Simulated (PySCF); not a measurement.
Gas-phase reaction: F₂ + 2 FO ⇌ 2 F₂O

Energies from PySCF, thermal terms from the rigid-rotor harmonic-oscillator model, ideal gas at 1 bar. Table values come from the NASA 1993 polynomials. † marks an energy on the PBE0/def2-TZVP geometry and frequencies. Open shells (unrestricted): FO (multiplicity 2); the rest are closed-shell singlets. Spin-orbit splitting is ignored; it lowers the true energy and changes the entropy of FO. The table's entry may be an old estimate for FO, F₂O (not checked at source).

PBE0/def2-SVP† gives ΔH°(298 K) = -151.2 kJ.

Problem. What does HF/def2-TZVP† give, and where does the table lie?

Solution. HF/def2-TZVP†: 52.5 kJ. Table: -168.5 kJ.
